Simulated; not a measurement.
# Amorphous SiCO: valence band and core levels, part 2 of 8

How wide do site differences make the core lines of amorphous SiCO?

DFT, PBE, plane-wave PAW, scalar-relativistic; PAW set soft_1.

So far: Starting point; Relaxation.

## 3. Dynamics at 3500 K

A short run with the thermostat set to 3500 K, starting from rest and too brief to equilibrate, lets the random network rearrange; the cutoff and mesh are cut down, since only a plausible structure is wanted. It starts from the last accepted geometry of the run before, which hadn't met its force target.

input.yaml

```yaml
crystal:
  lattice:
    - [7.9795914344, 0.0, 0.0]
    - [0.0, 7.9795914344, 0.0]
    - [0.0, 0.0, 7.9795914344]
  atoms:
    - { symbol: Si, position: [0.78019909, 0.83840395, 0.49457582] }
    - { symbol: Si, position: [0.31996638, 0.15841149, 0.22454333] }
    - { symbol: Si, position: [0.40940718, -0.05632707, -0.02993524] }
    - { symbol: Si, position: [0.99748465, 0.59590946, 0.27289292] }
    - { symbol: Si, position: [0.80847109, 0.39421479, 0.51146127] }
    - { symbol: Si, position: [0.58819352, 0.82772534, 0.27591463] }
    - { symbol: Si, position: [0.93869756, 0.78844688, 0.05636592] }
    - { symbol: Si, position: [0.66967752, 0.47152953, 0.18967876] }
    - { symbol: Si, position: [0.6283744, 0.46413053, 0.82102136] }
    - { symbol: Si, position: [0.27122943, 0.3282742, 0.81593977] }
    - { symbol: Si, position: [0.36314641, 0.52585875, 0.32455008] }
    - { symbol: Si, position: [0.1675364, 0.68497053, 0.78250924] }
    - { symbol: O, position: [0.57759173, 0.13123955, 0.5145573] }
    - { symbol: O, position: [0.98491471, 1.05450098, 0.69818587] }
    - { symbol: O, position: [0.41329271, 0.9296699, 0.18747539] }
    - { symbol: O, position: [0.61475829, 0.87988289, 0.94359819] }
    - { symbol: O, position: [0.9067859, 0.20365278, 0.46828814] }
    - { symbol: O, position: [-0.0233735, 0.7181775, 0.86516259] }
    - { symbol: O, position: [0.15959664, 0.48298751, 0.33602021] }
    - { symbol: O, position: [0.03074518, -0.05687973, 0.14125874] }
    - { symbol: O, position: [0.27720392, 0.86268577, 0.84316046] }
    - { symbol: O, position: [0.46177891, 0.3764283, 0.73247384] }
    - { symbol: O, position: [0.79057544, 0.4150695, 0.71447217] }
    - { symbol: O, position: [0.54794485, 0.66098885, 0.72662943] }
    - { symbol: C, position: [0.38079669, 0.17242499, -0.01642177] }
    - { symbol: C, position: [0.2635764, 0.54368485, 0.95885486] }
    - { symbol: C, position: [0.48779064, 0.33374629, 0.31557543] }
    - { symbol: C, position: [0.69639443, 0.79876257, 1.06836121] }
    - { symbol: C, position: [0.48734663, 0.68762693, 0.43065037] }
    - { symbol: C, position: [0.58101509, 0.71943771, 0.58099115] }
    - { symbol: C, position: [0.34750213, 0.56149805, 0.0929708] }
    - { symbol: C, position: [-0.1070521, 0.62477271, 0.46936701] }
    - { symbol: C, position: [0.91169868, 0.05887432, 0.56568573] }
    - { symbol: C, position: [0.59083439, 0.27196956, 0.45070353] }
    - { symbol: C, position: [0.67278658, 0.32949933, 1.01149489] }
    - { symbol: C, position: [0.53926583, 0.22919281, 0.0156711] }
kpoints:
  mp_grid: { grid: [1, 1, 1] }
scf:
  occupations: { method: fermi_dirac, width: 0.1 }
  n_extra_bands: 24
hamiltonian:
  xc: pbe
  pseudopotentials: { kind: paw, paw: { folder: soft_1 } }
output:
  forces: true
basis:
  ecutwfc: 320
md:
  timestep: 1.5
  n_steps: 495
  ensemble: nvt_langevin
  temperature: 3500
  seed: 1
```

Command:

```
> dft run input.yaml --threads 8 --pin off --max-ram 23552MiB --backend cpu --events-out ev --progress --plain --runs-dir out
```

Numbers of over 12 decimals in the logs are rounded to 6 here.

What it wrote:

```text
Warning: md: disabling space-group detection — thermal motion breaks the input geometry's symmetry, so no spatial operation reduces the k-mesh or symmetrises the density; time reversal is kept, so that k and −k are solved as one point where they differ and the mesh holds both, and exact exchange and, on two spinor components, a DFT+U term hold to it where the run has them: on two components no moment then forms, and  [...]
[...]
Crystal: 36 atoms, lattice volume = 508.092 Å³
Basis set: ecut = 320 eV, 6619 PW (Γ), exchange–correlation on 96×96×96 points (8 copies of the dense FFT grid, shifted against one another)
Bands: 108, of which v1, the nominal top of the filled ones, is band 84 counted from 1 (83 counted from 0)
Symmetry: 1 space group operations
k-points: 1
[...]
SCF iter   1: F=—  HF=-17465.232117 eV  |F-HF|=—  |Δ(HF+E_count)|=         —  Δρ=1.26e-1  dr2=1.83e2  ethr=3.10e-3  ⟨swp⟩=8.0  Hψ=564  notcnv=0
[...]
SCF iter  14: F=-17431.988743 eV  HF=-17431.988743 eV  |F-HF|=3.39e-9  |Δ(HF+E_count)|=   6.67e-8  Δρ=2.36e-6  dr2=2.30e-8  ethr=2.14e-11  ⟨swp⟩=5.0  Hψ=397  notcnv=0
SCF 1 converged in 14 iterations: F = -17431.988743 eV  dr2 = 2.30e-8
[...]
md step     0: t =     0.00 fs  T =     0.0 K  F+E_penalty+E_count = -17431.98874314 eV  E_kin = 0.000000 eV  (14 SCF iters)
[...]
SCF iter   8: F=-17431.991036 eV  HF=-17431.991036 eV  |F-HF|=2.47e-10  |Δ(HF+E_count)|=   3.06e-8  Δρ=1.94e-6  dr2=2.76e-8  ethr=2.14e-11  ⟨swp⟩=5.0  Hψ=373  notcnv=0
SCF 2 converged in 8 iterations: F = -17431.991036 eV  dr2 = 2.76e-8
md step     1: t =     1.50 fs  T =   100.3 K  F+E_penalty+E_count = -17431.99103637 eV  E_kin = 0.466727 eV  (8 SCF iters)
[...]
SCF iter   9: F=-17431.969405 eV  HF=-17431.969405 eV  |F-HF|=2.66e-9  |Δ(HF+E_count)|=   4.22e-8  Δρ=1.97e-6  dr2=2.67e-8  ethr=2.14e-11  ⟨swp⟩=5.0  Hψ=379  notcnv=0
SCF 3 converged in 9 iterations: F = -17431.969405 eV  dr2 = 2.67e-8
[...]
md step     2: t =     3.00 fs  T =   215.3 K  F+E_penalty+E_count = -17431.96940534 eV  E_kin = 1.001903 eV  (9 SCF iters)
[... from here on, the SCF cycles and remarks between the steps are left out ...]
md step     3: t =     4.50 fs  T =   264.6 K  F+E_penalty+E_count = -17431.89489634 eV  E_kin = 1.231337 eV  (10 SCF iters)
md step     4: t =     6.00 fs  T =   335.2 K  F+E_penalty+E_count = -17431.78280448 eV  E_kin = 1.559712 eV  (9 SCF iters)
md step     5: t =     7.50 fs  T =   508.8 K  F+E_penalty+E_count = -17431.63813031 eV  E_kin = 2.367449 eV  (8 SCF iters)
md step     6: t =     9.00 fs  T =   530.8 K  F+E_penalty+E_count = -17431.46156733 eV  E_kin = 2.469808 eV  (8 SCF iters)
md step     7: t =    10.50 fs  T =   575.0 K  F+E_penalty+E_count = -17431.28316798 eV  E_kin = 2.675519 eV  (8 SCF iters)
md step     8: t =    12.00 fs  T =   648.6 K  F+E_penalty+E_count = -17431.12965399 eV  E_kin = 3.017952 eV  (8 SCF iters)
md step     9: t =    13.50 fs  T =   736.6 K  F+E_penalty+E_count = -17431.00132781 eV  E_kin = 3.427797 eV  (8 SCF iters)
md step    10: t =    15.00 fs  T =   743.4 K  F+E_penalty+E_count = -17430.83243813 eV  E_kin = 3.459294 eV  (10 SCF iters)
md step    11: t =    16.50 fs  T =   752.7 K  F+E_penalty+E_count = -17430.61740642 eV  E_kin = 3.502496 eV  (8 SCF iters)
md step    12: t =    18.00 fs  T =   776.6 K  F+E_penalty+E_count = -17430.37468857 eV  E_kin = 3.613807 eV  (9 SCF iters)
md step    13: t =    19.50 fs  T =   763.1 K  F+E_penalty+E_count = -17430.15064822 eV  E_kin = 3.550928 eV  (9 SCF iters)
md step    14: t =    21.00 fs  T =   770.1 K  F+E_penalty+E_count = -17429.95338028 eV  E_kin = 3.583379 eV  (8 SCF iters)
md step    15: t =    22.50 fs  T =   884.6 K  F+E_penalty+E_count = -17429.73624203 eV  E_kin = 4.116537 eV  (8 SCF iters)
md step    16: t =    24.00 fs  T =   858.2 K  F+E_penalty+E_count = -17429.43358911 eV  E_kin = 3.993575 eV  (8 SCF iters)
md step    17: t =    25.50 fs  T =   882.0 K  F+E_penalty+E_count = -17429.06700356 eV  E_kin = 4.104372 eV  (8 SCF iters)
md step    18: t =    27.00 fs  T =   887.3 K  F+E_penalty+E_count = -17428.71243535 eV  E_kin = 4.128920 eV  (8 SCF iters)
md step    19: t =    28.50 fs  T =   882.0 K  F+E_penalty+E_count = -17428.48452492 eV  E_kin = 4.104347 eV  (8 SCF iters)
md step    20: t =    30.00 fs  T =   949.2 K  F+E_penalty+E_count = -17428.50555367 eV  E_kin = 4.417146 eV  (10 SCF iters)
md step    21: t =    31.50 fs  T =  1149.1 K  F+E_penalty+E_count = -17428.62758215 eV  E_kin = 5.346980 eV  (9 SCF iters)
md step    22: t =    33.00 fs  T =  1270.3 K  F+E_penalty+E_count = -17428.67392110 eV  E_kin = 5.911288 eV  (8 SCF iters)
md step    23: t =    34.50 fs  T =  1160.5 K  F+E_penalty+E_count = -17428.61872431 eV  E_kin = 5.400238 eV  (9 SCF iters)
md step    24: t =    36.00 fs  T =  1165.7 K  F+E_penalty+E_count = -17428.49573229 eV  E_kin = 5.424455 eV  (8 SCF iters)
md step    25: t =    37.50 fs  T =  1211.7 K  F+E_penalty+E_count = -17428.39820111 eV  E_kin = 5.638244 eV  (8 SCF iters)
md step    26: t =    39.00 fs  T =  1251.8 K  F+E_penalty+E_count = -17428.33240199 eV  E_kin = 5.824863 eV  (8 SCF iters)
md step    27: t =    40.50 fs  T =  1236.4 K  F+E_penalty+E_count = -17428.16001642 eV  E_kin = 5.753491 eV  (8 SCF iters)
md step    28: t =    42.00 fs  T =  1333.6 K  F+E_penalty+E_count = -17427.98261674 eV  E_kin = 6.205902 eV  (8 SCF iters)
md step    29: t =    43.50 fs  T =  1402.2 K  F+E_penalty+E_count = -17427.91068040 eV  E_kin = 6.524819 eV  (8 SCF iters)
md step    30: t =    45.00 fs  T =  1480.1 K  F+E_penalty+E_count = -17427.89404204 eV  E_kin = 6.887659 eV  (9 SCF iters)
md step    31: t =    46.50 fs  T =  1466.0 K  F+E_penalty+E_count = -17427.88019069 eV  E_kin = 6.821990 eV  (8 SCF iters)
md step    32: t =    48.00 fs  T =  1417.6 K  F+E_penalty+E_count = -17427.81047382 eV  E_kin = 6.596726 eV  (8 SCF iters)
md step    33: t =    49.50 fs  T =  1492.4 K  F+E_penalty+E_count = -17427.61809340 eV  E_kin = 6.944529 eV  (8 SCF iters)
md step    34: t =    51.00 fs  T =  1475.9 K  F+E_penalty+E_count = -17427.31975700 eV  E_kin = 6.867758 eV  (8 SCF iters)
md step    35: t =    52.50 fs  T =  1320.8 K  F+E_penalty+E_count = -17426.91968487 eV  E_kin = 6.146093 eV  (8 SCF iters)
md step    36: t =    54.00 fs  T =  1413.0 K  F+E_penalty+E_count = -17426.50572442 eV  E_kin = 6.575268 eV  (8 SCF iters)
md step    37: t =    55.50 fs  T =  1449.9 K  F+E_penalty+E_count = -17426.18455481 eV  E_kin = 6.746962 eV  (8 SCF iters)
md step    38: t =    57.00 fs  T =  1522.3 K  F+E_penalty+E_count = -17426.02858895 eV  E_kin = 7.083810 eV  (8 SCF iters)
md step    39: t =    58.50 fs  T =  1552.7 K  F+E_penalty+E_count = -17425.96869810 eV  E_kin = 7.225400 eV  (9 SCF iters)
[...]
md step    52: t =    78.00 fs  T =  1754.2 K  F+E_penalty+E_count = -17425.55502021 eV  E_kin = 8.163002 eV  (9 SCF iters)
md step    53: t =    79.50 fs  T =  1884.1 K  F+E_penalty+E_count = -17425.37109137 eV  E_kin = 8.767454 eV  (10 SCF iters)
md step    54: t =    81.00 fs  T =  1888.5 K  F+E_penalty+E_count = -17425.08758817 eV  E_kin = 8.787662 eV  (8 SCF iters)
md step    55: t =    82.50 fs  T =  1870.4 K  F+E_penalty+E_count = -17424.75631856 eV  E_kin = 8.703513 eV  (8 SCF iters)
md step    56: t =    84.00 fs  T =  1902.2 K  F+E_penalty+E_count = -17424.56124939 eV  E_kin = 8.851843 eV  (8 SCF iters)
md step    57: t =    85.50 fs  T =  1989.8 K  F+E_penalty+E_count = -17424.51235495 eV  E_kin = 9.259201 eV  (8 SCF iters)
md step    58: t =    87.00 fs  T =  2067.5 K  F+E_penalty+E_count = -17424.59622304 eV  E_kin = 9.620962 eV  (8 SCF iters)
md step    59: t =    88.50 fs  T =  1978.8 K  F+E_penalty+E_count = -17424.81994096 eV  E_kin = 9.208194 eV  (8 SCF iters)
md step    60: t =    90.00 fs  T =  2108.8 K  F+E_penalty+E_count = -17425.23121858 eV  E_kin = 9.813018 eV  (11 SCF iters)
md step    61: t =    91.50 fs  T =  2187.2 K  F+E_penalty+E_count = -17425.72366622 eV  E_kin = 10.177931 eV  (9 SCF iters)
md step    62: t =    93.00 fs  T =  2264.9 K  F+E_penalty+E_count = -17425.92719409 eV  E_kin = 10.539597 eV  (9 SCF iters)
SCF iter   1: F=—  HF=-17425.508672 eV  |F-HF|=—  |Δ(HF+E_count)|=         —  Δρ=1.57e-3  dr2=1.23e-2  ethr=4.15e-5  ⟨swp⟩=5.0  Hψ=333  notcnv=0  defer=6
[...]
SCF iter   9: F=-17425.505023 eV  HF=-17425.505023 eV  |F-HF|=8.19e-10  |Δ(HF+E_count)|=   1.90e-8  Δρ=1.44e-6  dr2=1.32e-8  ethr=2.14e-11  ⟨swp⟩=4.0  Hψ=347  notcnv=0
SCF 64 converged in 9 iterations: F = -17425.505023 eV  dr2 = 1.32e-8
md step    63: t =    94.50 fs  T =  2179.4 K  F+E_penalty+E_count = -17425.50502324 eV  E_kin = 10.141616 eV  (9 SCF iters)
SCF iter   1: F=—  HF=-17424.759079 eV  |F-HF|=—  |Δ(HF+E_count)|=         —  Δρ=2.07e-3  dr2=1.75e-2  ethr=7.30e-5  ⟨swp⟩=5.0  Hψ=333  notcnv=0  defer=4
[...]
SCF iter   8: F=—  HF=-17424.753061 eV  |F-HF|=—  |Δ(HF+E_cou
```

Elapsed: 5.1 min, on 8 threads of Arm Neoverse V2, shared host; peak memory 0.46 GiB; 33 min of CPU time.

The column dr2 measures how far the density is from self-consistency, as an energy; F and HF (Harris–Foulkes) agree once it is small.

The trajectory, sampled:

```
time (fs)  T (K)  potential (meV/atom)
      0.0      0                   0.0
     49.5   1492                 121.4
     99.0   2139                 199.3
    148.5   2483                 325.5
    198.0   2723                 286.4
    247.5   2820                 305.2
    297.0   3537                 300.4
    346.5   2940                 405.5
    396.0   3486                 424.2
    445.5   3367                 433.3
    495.0   3432                 365.3
    544.5   3387                 355.9
    594.0   2986                 337.3
    643.5   2958                 393.6
    693.0   3064                 425.0
    742.5   3538                 481.6
```

Mean square displacement at the end: Si 3.2 Å², O 3.2 Å², C 4.6 Å².

Positions (Å) and forces (eV/Å) at 742.5 fs:

```xyz
36
Lattice="7.980 0.000 0.000 0.000 7.980 0.000 0.000 0.000 7.980" Properties=species:S:1:pos:R:3:forces:R:3 pbc="T T T"
Si    5.606    7.368    5.862    0.152   -0.825    0.162
Si    1.741    1.183    2.982    1.148    0.078    1.003
Si    2.510   -0.891    1.089    0.268    2.827   -2.674
Si    8.148    7.295    3.679   -2.055    2.409    0.490
Si    6.233    3.665    4.529    0.496    1.251   -1.560
Si    4.998    7.834    3.073   -1.047    0.465    2.299
Si    6.934    6.750    0.767   -1.309   -1.117    2.903
Si    5.790    4.255   -0.486   -2.204    2.030   -0.370
Si    3.307    3.098    5.077    1.188   -2.411    0.777
Si    0.744    4.693    5.272    2.918   -4.566    2.709
Si    1.594    4.548    1.698    0.141   -2.124   -1.336
Si    2.772    5.927    6.681    2.480   -1.261   -3.775
O     4.218    1.493    2.272   -1.691    4.022   -0.071
O     5.562    9.573    8.230    7.406    3.299    5.848
O     2.200    5.992    2.171    0.979   -0.679    2.292
O     4.104    7.367    8.616    0.320   -1.326    1.984
O     7.899    3.344    4.505    0.058    0.793    1.324
O    -0.870    6.305    7.207   -1.755    2.537   -1.883
O     0.400    5.947    4.530   -0.403    2.117   -2.769
O    -0.109   -0.768    2.061   -0.392   -0.737   -1.857
O     1.774    6.240    7.816   -0.208    3.047    1.359
O     2.736    4.496    4.533   -0.314   -0.465    0.456
O     5.170    2.893    5.490   -3.118   -0.740   -0.330
O     4.101    5.067    7.873    1.492   -1.870   -2.387
C     1.765    0.825    1.084    0.738    2.793   -1.860
C    -0.811    4.048    8.748   -2.243   -0.804    0.165
C     2.111    3.509   -0.077    0.418   -3.779   -0.359
C     5.152    6.744    9.605    0.083    2.028   -2.608
C     3.207    8.015    4.193   -1.454   -1.951    0.422
C     2.444    7.362    5.156    3.404    1.367   -1.434
C     0.067    4.959    0.655    0.076   -1.550    2.456
C    -1.618    7.362    4.266   -0.968    2.295   -0.203
C     4.809    1.250    7.541   -6.742   -3.147   -6.726
C     3.230    2.579    2.103    3.122   -5.184    2.052
C     2.647    2.537    6.911   -1.973    1.417    1.510
C     1.969    1.907    0.024    0.990   -0.241    1.991
```

From the last frames. The pair distribution g(r) by r; read off at these points:

```
r (Å)  Si–Si   Si–O   Si–C    O–O    O–C
 0.03      0      0      0      0      0
 0.24      0      0      0      0      0
 0.45      0      0      0      0      0
 0.66      0      0      0      0      0
 0.94      0      0      0      0      0
 1.15      0      0      0      0  0.379
 1.36      0      0      0      0      0
 1.57      0   3.87      0      0   1.83
 1.78      0   2.06   1.59      0      0
 1.99      0   1.14   2.67      0      0
 2.27      0  0.683  0.879      0  0.879
 2.48      0   1.15  0.245   1.96  0.409
 2.69   1.53  0.487   1.25   3.76   1.25
 2.90   1.32  0.659  0.659   1.92   1.80
 3.11   2.40   1.25   1.41   1.56   1.30
 3.18   2.49   1.99   1.79  0.797  0.896
 3.32   1.19  0.823   1.69  0.366   1.33
 3.53   2.91  0.728   1.05  0.566  0.647
 3.60   1.17  0.544  0.816   1.32   1.13
 3.81  0.417   1.08   1.53  0.764   1.28
 4.01  0.686   1.12  0.748  0.187   1.25
 4.22   1.07  0.732  0.423  0.901   1.10
 4.43   1.53  0.972   1.10  0.153   1.15
 4.64  0.793  0.909  0.956  0.699   1.52
 4.92   1.33  0.602  0.664  0.622   1.20
 5.13   1.37   1.13  0.706   1.11  0.993
 5.34   1.06  0.793   1.34   1.44  0.617
 5.41   1.48  0.876  0.961  0.961  0.790
 5.55  0.816   1.29  0.963  0.685  0.832
```

Beyond half the shortest lattice vector, 4.0 Å, g(r) counts periodic images.

This step gave:

| Item | Value |
| --- | --- |
| free energy | -17414.6496 eV |
| energy at zero smearing | -17414.5014 eV |
| smearing term TS | 0.2963 eV |
| Fermi energy | 4.846 eV |
| gap by band count | 0.1889 eV |
| symmetry operations | 1 |

(Part 2 of 8 ends here.)

[Logs are printed without paths, hosts, clocks, repeated set-up lines and the standing remarks that a program may print on its own settings, such as how far it seeks lower states.]

[Hosts, paths, dates, database ids (printed as entryN), source tags and the programs' standing remarks are cut or masked in the printed files.]

[Maps of the electrostatic potential energy from the program leave out the sawtooth potential of an applied field or a dipole correction, so their vacuum need not be flat; work functions include it.]
